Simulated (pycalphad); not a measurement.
CALPHAD calculation (pycalphad, COST 507 light-alloy database (1999)), 1 atm. The database dates from 1999; later assessments differ in places, in temperatures and in the compounds included. Diffusion is slow at the low end, where real alloys seldom reach equilibrium.

Molar enthalpy of Ni-0.92Cu (at.%) in equilibrium (SER reference):

```
T (K)  H (kJ/mol)  phases
-----  ----------  ------
1900        72.35  liquid
1800        68.05  liquid
1750        65.90  liquid
1700        46.40     fcc
1650        44.48     fcc
1600        42.59     fcc
1500        38.89     fcc
1400        35.27     fcc
1300        31.76     fcc
1200        28.33     fcc
1100        25.00     fcc
1000        21.75     fcc
900         18.59     fcc
800         15.49     fcc
700         12.43     fcc
600          9.13     fcc
500          5.76     fcc
```

Cooling from 1750 K to 1700 K, across the freezing range, releases 19.5 kJ/mol, or 332 J/g. The slope is 43 J/(mol K) in the liquid and 38 J/(mol K) just below the solidus, where it includes any heat of precipitation. Liquidus 1725 K, solidus 1725 K. Changes were sought between steps of 50 K, so a narrower field can be missed.
